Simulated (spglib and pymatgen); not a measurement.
Total pair distribution g(r) of the ideal crystal, all pairs weighted alike, broadened by a Gaussian of σ = 0.08 Å:

(r (Å), g(r)): (1.8, 0.00); (1.9, 0.01); (2.0, 0.22); (2.1, 1.61); (2.2, 3.06); (2.3, 1.55); (2.4, 0.20); (2.5, 0.01); (2.6, 0.00); (2.7, 0.06); (2.8, 0.48); (2.9, 1.48); (3.0, 2.96); (3.1, 3.82); (3.2, 2.62); (3.3, 1.35); (3.4, 0.52); (3.5, 0.11); (3.6, 0.09); (3.7, 0.75); (3.8, 1.50); (3.9, 0.77); (4.0, 0.26); (4.1, 0.19); (4.2, 0.25); (4.3, 0.84); (4.4, 1.25); (4.5, 0.71); (4.6, 0.49); (4.7, 0.97); (4.8, 1.25); (4.9, 1.23); (5.0, 1.40); (5.1, 1.43); (5.2, 1.40); (5.3, 2.04); (5.4, 2.08); (5.5, 1.29); (5.6, 0.64); (5.7, 0.35); (5.8, 0.26); (5.9, 0.10); (6.0, 0.24)

Task: To which candidate does the pair distribution belong?
A) Ba4Na(BiO4)3, Im-3m (No. 229), a = b = c = 8.6993 Å, α = β = γ = 90.00°
B) Ba4Mg(BiO4)3, Im-3m (No. 229), a = b = c = 8.6380 Å, α = β = γ = 90.00°
C) KBi(WO4)2, C2/c (No. 15), a = 11.1205 Å, b = 10.9078 Å, c = 7.5320 Å, α = γ = 90.00°, β = 130.66°
D) KBa3(BiO3)4, Pmm2 (No. 25), a = 6.1741 Å, b = 8.7508 Å, c = 6.2504 Å, α = β = γ = 90.00°

Result: D, KBa3(BiO3)4, Pmm2 (No. 25), a = 6.1741 Å, b = 8.7508 Å, c = 6.2504 Å, α = β = γ = 90.00°

Other candidates: Ba4Na(BiO4)3, DFT-relaxed, Materials Project mp-559352; KBi(WO4)2, DFT-relaxed, Materials Project mp-23136; Ba4Mg(BiO4)3, DFT-relaxed, Materials Project mp-1147558.

The structure is the DFT-relaxed one (GGA, GGA+U or r2SCAN) of Materials Project entry mp-1223500. Worked out with spglib and pymatgen to 0.01 Å.
